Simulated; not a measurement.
Input (HSE06/def2-TZVPD):

Input for the program:
```yaml
crystal:
  periodic: [false, false, false]
  atoms:
    - {symbol: Si, position_ang: [-0.00252809, 0.20600786, 1.26483190]}
    - {symbol: Si, position_ang: [0.00028961, -0.07169697, -1.09448491]}
    - {symbol: H, position_ang: [-1.11366971, -0.83677321, 1.45814679]}
    - {symbol: H, position_ang: [1.14538885, -0.79653817, 1.45610886]}
    - {symbol: H, position_ang: [0.02391269, -1.43144842, -1.75384508]}
    - {symbol: H, position_ang: [-1.18398486, 0.57133264, -1.77157706]}
    - {symbol: H, position_ang: [1.15969169, 0.61307477, -1.77369133]}
basis:
  gaussian:
    orbitals: def2-TZVPD
hamiltonian:
  xc: {name: HSE06}
total_charge: -1
output: {forces: true}
```

Output:

```
Functional definition: HSE06
integrals: 0.06 GiB planned
847 factors; their error is unknown
integrals: 0.09 GiB planned
136 factors; integrals over basis functions are off by at most 1.5e-6 eV
mean field: 0.49 GiB planned
mean field evaluation 1: about -15829.5370 eV, gradient 1.1e1 eV
mean field evaluation 2: about -15829.7181 eV, gradient 8.9e0 eV
mean field evaluation 4: about -15830.0413 eV, gradient 4.8e-1 eV
mean field evaluation 8: about -15830.0498 eV, gradient 8.4e-2 eV
mean field evaluation 16: about -15830.0498 eV, gradient 5.3e-5 eV
mean field -15830.04981038 eV, -581.7436005384 hartree, gradient 5.3e-5 eV, S^2 0.000000; 0 other end points of the search recorded, 0 dependent functions left out
the calculation of the forces begins
reference -15830.04986321 eV, -581.7436024800 hartree; 17, 17 occupied and 114, 114 virtual orbitals, 847 factors
Total energy: -15830.04986321 eV, -581.7436024800 hartree
Atom 0 at    -0.002528     0.206008     1.264832 Å, force    -0.000557     0.025399    -0.115731 eV/Å
Atom 1 at     0.000290    -0.071697    -1.094485 Å, force    -0.000431     0.032516     0.164461 eV/Å
Atom 2 at    -1.113670    -0.836773     1.458147 Å, force    -0.018699    -0.022073     0.000155 eV/Å
Atom 3 at     1.145389    -0.796538     1.456109 Å, force     0.019473    -0.021393     0.000121 eV/Å
Atom 4 at     0.023913    -1.431448    -1.753845 Å, force     0.001074    -0.060859    -0.011145 eV/Å
Atom 5 at    -1.183985     0.571333    -1.771577 Å, force    -0.042205     0.022461    -0.018893 eV/Å
Atom 6 at     1.159692     0.613075    -1.773691 Å, force     0.041344     0.023949    -0.018969 eV/Å
Dipole moment:     0.001488    -0.106033    -0.443549 e Å
```

It need not be the lowest isomer of its formula. Whether it binds its extra electron was not tested at this geometry.
